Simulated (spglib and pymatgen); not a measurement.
Space group P6₃/mmc (No. 194); a = b = 4.865 Å, c = 7.620 Å, α = β = 90.00°, γ = 120.00°

```csv
atom,site,symmetry,x,y,z
Nb,4f,3m.,0.3333,0.6667,0.0614
Co,6h,mm2,0.3435,0.1717,0.2500
Ge,2a,-3m.,0.0000,0.0000,0.0000
```

The cell is strained by +2 % along [100]; perpendicular directions and fractional coordinates are kept.

Q: What space group results, and how do the sites split?

A: Orthorhombic, point group mmm (order 8, from 24), Pearson symbol oS24. (No energy is implied.) Sites in one of the equivalent settings:

Space group Cmcm (No. 63); a = 4.9628 Å, b = 8.4272 Å, c = 7.6201 Å, α = 90.00°, β = 90.00°, γ = 90.00°

```tsv
atom	site	symmetry	x	y	z
Nb	8f	m..	0.0000	0.3333	0.0614
Co	4c	m2m	0.0000	0.1717	0.7500
Co	8g	..m	0.2576	0.0859	0.2500
Ge	4a	2/m..	0.0000	0.0000	0.0000
```

Coordinates from mp-1220720 of the Materials Project (computed, not measured). By spglib and pymatgen, symprec 0.01 Å.
